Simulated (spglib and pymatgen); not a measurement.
```cif
data_B4Ce3Co11
_chemical_formula_sum 'Ce3 Co11 B4'
_space_group_name_H-M_alt 'P6/mmm'
_space_group_IT_number 191
_space_group_name_Hall '-P 6 2'
_cell_length_a 5.02051
_cell_length_b 5.02051
_cell_length_c 9.86552
_cell_angle_alpha 90.000
_cell_angle_beta 90.000
_cell_angle_gamma 120.000
loop_
_atom_site_label
_atom_site_type_symbol
_atom_site_symmetry_multiplicity
_atom_site_Wyckoff_symbol
_atom_site_fract_x
_atom_site_fract_y
_atom_site_fract_z
_atom_site_occupancy
Ce1 Ce 2 e 0.00000 0.00000 0.33910 1
Ce2 Ce 1 a 0.00000 0.00000 0.00000 1
Co1 Co 2 c 0.33333 0.66667 0.00000 1
Co2 Co 3 g 0.50000 0.50000 0.50000 1
Co3 Co 6 i 0.50000 0.50000 0.20490 1
B1 B 4 h 0.33333 0.66667 0.35050 1
```

Which lines does a powder of this crystal give with Co Kα radiation (λ = 1.79026 Å)?

Simulated powder pattern, Co Kα, λ = 1.79026 Å (kinematic, ideal powder, no thermal factors, no anomalous dispersion; the 30 strongest lines at most, above 1 %, up to 2θ = 90°):

```csv
2θ (°),d (Å),I/Imax (%),hkl
23.76,4.348,15,(1 0 -1 0)
26.00,3.979,1.3,(1 0 -1 1)
31.59,3.289,1.2,(0003)
39.91,2.623,100,(1 0 -1 3)
41.78,2.510,27,(1 1 -2 0)
42.56,2.466,9.9,(0004)
43.18,2.433,5.3,(1 1 -2 1)
47.17,2.237,8.1,(1 1 -2 2)
48.63,2.174,96,(2 0 -2 0)
49.32,2.145,9.0,(1 0 -1 4)
49.88,2.123,4.6,(2 0 -2 1)
53.31,1.995,94,(1 1 -2 3)
53.48,1.989,5.1,(2 0 -2 2)
53.96,1.973,3.6,(0005)
59.15,1.813,2.1,(2 0 -2 3)
65.97,1.644,9.8,(0006)
66.01,1.643,2.4,(2 1 -3 0)
66.58,1.631,6.1,(2 0 -2 4)
71.19,1.538,5.3,(1 0 -1 6)
75.02,1.470,33,(2 1 -3 3)
75.56,1.461,1.7,(2 0 -2 5)
76.29,1.449,4.7,(3 0 -3 0)
78.86,1.409,2.2,(0007)
80.14,1.391,1.6,(3 0 -3 2)
81.20,1.375,12,(1 1 -2 6)
81.77,1.368,4.0,(2 1 -3 4)
84.90,1.326,25,(3 0 -3 3)
86.09,1.311,15,(2 0 -2 6)
```

Structure: Materials Project mp-13765, relaxed with DFT. Analysis: spglib and pymatgen, 0.01 Å.
